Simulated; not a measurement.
Input:
A basis named .json is the Basis Set Exchange file of that set.

Input for the program:
```yaml
crystal:
  periodic: [false, false, false]
  atoms:
    - {symbol: C, position_ang: [-3.24858299, 0.59461291, -0.77873897]}
    - {symbol: C, position_ang: [-2.38536360, 0.99993777, 0.42770045]}
    - {symbol: C, position_ang: [-1.65768420, -0.14008264, 1.05030952]}
    - {symbol: C, position_ang: [-0.17386300, -0.23905356, 1.05134381]}
    - {symbol: C, position_ang: [0.37787491, -0.71075056, -0.31075964]}
    - {symbol: S, position_ang: [2.18925234, -0.86332128, -0.39181332]}
    - {symbol: C, position_ang: [2.66794839, 0.88475887, -0.36041043]}
    - {symbol: H, position_ang: [-3.78694209, 1.45497719, -1.18215403]}
    - {symbol: H, position_ang: [-2.63403104, 0.17171476, -1.57541823]}
    - {symbol: H, position_ang: [-3.98470176, -0.15906745, -0.49223121]}
    - {symbol: H, position_ang: [-1.67044787, 1.77013738, 0.12205152]}
    - {symbol: H, position_ang: [-3.04262015, 1.47411480, 1.16971401]}
    - {symbol: H, position_ang: [-2.23895654, -0.99233762, 1.38613887]}
    - {symbol: H, position_ang: [0.26283683, 0.73854457, 1.28055702]}
    - {symbol: H, position_ang: [0.17473122, -0.93342674, 1.81816800]}
    - {symbol: H, position_ang: [0.04746697, -0.04535983, -1.11101880]}
    - {symbol: H, position_ang: [-0.00155993, -1.70741867, -0.53971208]}
    - {symbol: H, position_ang: [3.74844097, 0.91761938, -0.49280353]}
    - {symbol: H, position_ang: [2.41885442, 1.35770476, 0.58856867]}
    - {symbol: H, position_ang: [2.19691421, 1.42940147, -1.17951536]}
basis:
  gaussian:
    orbitals: aug-cc-pV_D+d_Z.json
magnetization: {spin_polarized: true, initial_magnetization: 1}
correlation: {method: ccsd_t, electrons: outside_noble_gas}
output: {forces: true}
```

Predict the final energy.

-633.44800 Eh (CCSD(T)/aug-cc-pV(D+d)Z). The basis has 287 functions.

It need not be the lowest isomer of its formula.
